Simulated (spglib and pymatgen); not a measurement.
```
CELL_PARAMETERS angstrom
      4.33358     0.00000     0.00000
      0.00000     4.33358     0.00000
      0.00000     0.00000    11.15427
ATOMIC_POSITIONS crystal
  Ba 0.00000 0.50000 0.63493
  Ba 0.50000 0.00000 0.36507
  Sn 0.00000 0.50000 0.12607
  Sn 0.50000 0.00000 0.87393
  F  0.00000 0.00000 0.81433
  F  0.50000 0.50000 0.81433
  F  0.50000 0.50000 0.18567
  F  0.00000 0.00000 0.18567
  F  0.00000 0.00000 0.50000
  F  0.50000 0.50000 0.50000
  F  0.00000 0.50000 0.31283
  F  0.50000 0.00000 0.68717
```

Convert this structure to an XYZ file.


```xyz
12
Lattice="4.3336 0.0000 0.0000 0.0000 4.3336 0.0000 0.0000 0.0000 11.1543" Properties=species:S:1:pos:R:3 pbc="T T T"
Ba     0.0000     2.1668     7.0822
Ba     2.1668     0.0000     4.0721
Sn     0.0000     2.1668     1.4062
Sn     2.1668     0.0000     9.7481
F      0.0000     0.0000     9.0833
F      2.1668     2.1668     9.0833
F      2.1668     2.1668     2.0710
F      0.0000     0.0000     2.0710
F      0.0000     0.0000     5.5771
F      2.1668     2.1668     5.5771
F      0.0000     2.1668     3.4894
F      2.1668     0.0000     7.6649
```

Coordinates from mp-1103397 of the Materials Project (computed, not measured). (spglib and pymatgen; tolerance 0.01 Å.)
